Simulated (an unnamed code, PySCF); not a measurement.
Pulling on the O3–H4 bond in BH3OSe (SMILES OB[SeH]) (multiplicity 1 held, fragments rigid). Energies count from the point at 0.963 Å.
Geometry at that point (charge 0, multiplicity 1):
```xyz
6

B     -0.6377     0.6443    -0.8627
H     -1.3256     0.1746    -1.7107
O     -0.5168     1.9878    -0.8030
H      0.0495     2.3262    -0.1015
Se     0.2254    -0.6459     0.3345
H      0.9366     0.3349     1.1763
```

R- and RO- levels are restricted; in cc, def2 and unpolarised 6-31G sets they are followed outwards from rest. U- levels take the lowest unrestricted solution at each point, which mixes spins at long bonds. Levels need not reach the same state.

Cores are frozen in the correlated methods. Filled d and f shells under p-block atoms count as core. Rows in LANL2DZ carry no dispersion term and start afresh at each structure. LANL2DZ brings its own core potentials from Na on.

Programs: unnamed code (Gaussian basis) for Hartree–Fock, density functionals and correlated methods; PySCF for LANL2DZ rows. Each number belongs to the level named beside it.

Question: One of these levels gives 75.20 kcal/mol for the energy at R = 3.082 Å. Name it.
(A) R-SCS-MP2/cc-pVTZ
(B) R-B3LYP/cc-pVTZ
(C) U-HF/LANL2DZ
(D) U-B3LYP/LANL2DZ

Answer: C, U-HF/LANL2DZ. The others give 99.38 (U-B3LYP/LANL2DZ), 146.39 (R-B3LYP/cc-pVTZ), 123.72 (R-SCS-MP2/cc-pVTZ)

Doubts at one or more of the structures used: a spin-contaminated determinant (U-HF/LANL2DZ, U-B3LYP/LANL2DZ); a restricted determinant that unrestricted orbitals would lower (R-B3LYP/cc-pVTZ, R-SCS-MP2/cc-pVTZ).

The unnamed code is a quantum-chemistry and plane-wave program.
